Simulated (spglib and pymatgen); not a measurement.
## Tl2FeCu3Se4 in P-4m2

```cif
data_Cu3FeSe4Tl2
_chemical_formula_sum 'Tl2 Fe1 Cu3 Se4'
_space_group_name_H-M_alt 'P-4m2'
_space_group_IT_number 115
_space_group_name_Hall 'P -4 -2'
_cell_length_a 3.90841
_cell_length_b 3.90841
_cell_length_c 14.41297
_cell_angle_alpha 90.000
_cell_angle_beta 90.000
_cell_angle_gamma 90.000
loop_
_atom_site_label
_atom_site_type_symbol
_atom_site_symmetry_multiplicity
_atom_site_Wyckoff_symbol
_atom_site_fract_x
_atom_site_fract_y
_atom_site_fract_z
_atom_site_occupancy
Tl1 Tl 2 g 0.00000 0.50000 0.25999 1
Fe1 Fe 1 b 0.50000 0.50000 0.00000 1
Cu1 Cu 1 d 0.00000 0.00000 0.50000 1
Cu2 Cu 1 a 0.00000 0.00000 0.00000 1
Cu3 Cu 1 c 0.50000 0.50000 0.50000 1
Se1 Se 2 g 0.50000 0.00000 0.10503 1
Se2 Se 2 g 0.50000 0.00000 0.39223 1
```

**Question.** Do the factor-group analysis of the Γ-point phonons.

**Answer.** Point group -42m, 10 atoms in the primitive cell, 30 modes. Γ = 3A1 + 7B2 + 10E. Acoustic: B2 + E. IR active: 6B2 + 9E. Raman active: 3A1 + 6B2 + 9E. Silent: none. (Labels as in phonopy's character tables, standard setting.)

Coordinates from mp-1216847 of the Materials Project (computed, not measured). Analysis: spglib and pymatgen, 0.01 Å.
